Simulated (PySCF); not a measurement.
PySCF input file for C2H3ClO2Si, SMILES Cl[SiH]1OC=CO1, PBE/pcSseg-1. The structure is a stationary point at B3LYP-D3(BJ)/def2-SVP. This is a generated structure with no PubChem entry under its InChIKey; it may be hypothetical.

```python
import numpy as np
from pyscf import gto, scf, dft
from pyscf.prop.nmr import rks as nmr

mol = gto.M(
    atom='''
    Cl    2.02504442   -0.45037307    0.00000000
    Si    0.29081631    0.65664812   -0.00000000
    O    -0.74847869    0.20510799    1.24831444
    C    -1.83604189   -0.43112466    0.67084562
    C    -1.83604189   -0.43112466   -0.67084562
    O    -0.74847869    0.20510798   -1.24831445
    H     0.64898748    2.08222271   -0.00000001
    H    -2.56900460   -0.86359301    1.34938528
    H    -2.56900460   -0.86359303   -1.34938527
    ''',
    basis='pcSseg-1',
    charge=0,
    spin=0,
    max_memory=1600,
    verbose=3,
)
mf = dft.RKS(mol, xc='pbe')
mf.grids.level = 3
mf.conv_tol = 1e-10
mf.max_cycle = 100
mf.kernel()
n = nmr.NMR(mf)
n.verbose = 2
n.max_cycle_cphf = 60
sigma = n.kernel()
print('atom   isotropic/ppm   span/ppm')
for i, s in enumerate(sigma):
    w = np.linalg.eigvalsh((s + s.T) / 2)
    print(f'{mol.atom_symbol(i):2s}{i + 1:3d} {w.mean():14.3f} {w[2] - w[0]:11.3f}')
```

Program output:

```
converged SCF energy = -977.617275994153
atom   isotropic/ppm   span/ppm
Cl  1        784.891     372.196
Si  2        335.897      39.929
O   3        179.011     147.140
C   4         41.787     144.280
C   5         41.787     144.280
O   6        179.011     147.141
H   7         25.093      10.500
H   8         24.455       3.312
H   9         24.455       3.312
```

The calculation finished and met its thresholds.
